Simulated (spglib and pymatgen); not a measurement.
SrGd$_{2}$Sc$_{2}$O$_{7}$ in I4/mmm

```cif
data_Gd4O14Sc4Sr2
_chemical_formula_sum 'Sr2 Gd4 Sc4 O14'
_space_group_name_H-M_alt 'I4/mmm'
_space_group_IT_number 139
_space_group_name_Hall '-I 4 2'
_cell_length_a 4.04562
_cell_length_b 4.04562
_cell_length_c 20.35620
_cell_angle_alpha 90.000
_cell_angle_beta 90.000
_cell_angle_gamma 90.000
loop_
_atom_site_label
_atom_site_type_symbol
_atom_site_symmetry_multiplicity
_atom_site_Wyckoff_symbol
_atom_site_fract_x
_atom_site_fract_y
_atom_site_fract_z
_atom_site_occupancy
Sr1 Sr 2 b 0.00000 0.00000 0.50000 1
Gd1 Gd 4 e 0.00000 0.00000 0.31659 1
Sc1 Sc 4 e 0.00000 0.00000 0.10190 1
O1 O 2 a 0.00000 0.00000 0.00000 1
O2 O 4 e 0.00000 0.00000 0.21115 1
O3 O 8 g 0.00000 0.50000 0.11299 1
```

Decompose the zone-centre vibrations into irreducible representations and say which are IR or Raman active.

Point group 4/mmm, 12 atoms in the primitive cell, 36 modes. Γ = 4A1g + B1g + 5Eg + 6A2u + B2u + 7Eu. Acoustic: A2u + Eu. IR active: 5A2u + 6Eu. Raman active: 4A1g + B1g + 5Eg. Silent: B2u. (Labels as in phonopy's character tables, standard setting.)

State what symmetry allows for the dielectric, piezoelectric and elastic tensors.


```
Quantity                                                                                Value
------------------------  -------------------------------------------------------------------
Point group                                                                             4/mmm
Centre of inversion                                                                       yes
Chiral (Sohncke) group                                                                     no
Spontaneous polarisation                                                            forbidden
Dielectric tensor                                       2 independent; non-zero ε11, ε22, ε33
Piezoelectric tensor                                                                 all zero
Elastic tensor            6 independent; non-zero C11, C12, C13, C22, C23, C33, C44, C55, C66
```

(Cartesian frame: a along x, b in the xy plane; Voigt indices.)

Structure: Materials Project mp-1101990, relaxed with DFT. By spglib and pymatgen, symprec 0.01 Å.
